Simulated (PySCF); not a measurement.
Gas-phase reaction: 3 C3H4 (allene) + 3 C2H6 ⇌ 5 C3H6 (cyclic)

Energies from PySCF, thermal terms from the rigid-rotor harmonic-oscillator model, ideal gas at 1 bar. Table values come from the NASA 1993 polynomials. † marks an energy on the PBE0/def2-TZVP geometry and frequencies; other levels use their own. CCSD(T) freezes the core. All species are closed-shell singlets. B3LYP is the form with VWN-RPA correlation. CCSD(T) isn't extrapolated to the basis-set limit.

```csv
level,"ΔH°(298 K), kJ"
table,-54.7
B3LYP/def2-TZVP†,…
BLYP/def2-TZVP†,…
CCSD(T)/def2-TZVPP†,…
PBE/def2-SVP,-91.2
PBE0/def2-SVP†,-146.7
PBE0/def2-TZVP,…
r2SCAN/def2-TZVP†,-53.6
LDA/def2-TZVP†,-159.1
```

Problem. What belongs in the gaps?

Solution. 
- B3LYP/def2-TZVP†, ΔH°(298 K), kJ: 31.5
- BLYP/def2-TZVP†, ΔH°(298 K), kJ: 96.6
- CCSD(T)/def2-TZVPP†, ΔH°(298 K), kJ: -45.8
- PBE0/def2-TZVP, ΔH°(298 K), kJ: -105.6
